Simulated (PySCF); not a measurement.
Gas-phase reaction: 2 SnH2 + 2 SnCl3 → SnH4 + 3 SnCl2

Energies from PySCF, thermal terms from the rigid-rotor harmonic-oscillator model, ideal gas at 1 bar. † marks an energy on the PBE0/def2-TZVP geometry and frequencies; other levels use their own. MP2 and CCSD(T) freeze the core. Open shells (unrestricted): SnCl3 (multiplicity 2); the rest are closed-shell singlets. B3LYP is the form with VWN-RPA correlation. Sn: scalar-relativistic def2 core potential, no spin-orbit coupling. SnH2, SnCl3: computed as isolated molecules; such fragments, hydroxides, amides, oligomers or adducts are transient or little studied in the gas. MP2 isn't extrapolated to the basis-set limit. CCSD(T) isn't extrapolated to the basis-set limit.

```csv
level,"ΔH°(298 K), kJ"
B3LYP/def2-TZVP†,-422
BLYP/def2-TZVP†,-422
CCSD(T)/def2-SVP†,-380
M06-2X/def2-TZVP†,-377
MP2/def2-SVP†,…
PBE0/def2-SVP†,…
PBE0/def2-TZVP,-411
r2SCAN/def2-TZVP†,…
ωB97X-V/def2-TZVP†,…
```

**Question.** Fill in the missing entries.

**Answer.** 
- MP2/def2-SVP†, ΔH°(298 K), kJ: -384
- PBE0/def2-SVP†, ΔH°(298 K), kJ: -406
- r2SCAN/def2-TZVP†, ΔH°(298 K), kJ: -407
- ωB97X-V/def2-TZVP†, ΔH°(298 K), kJ: -418
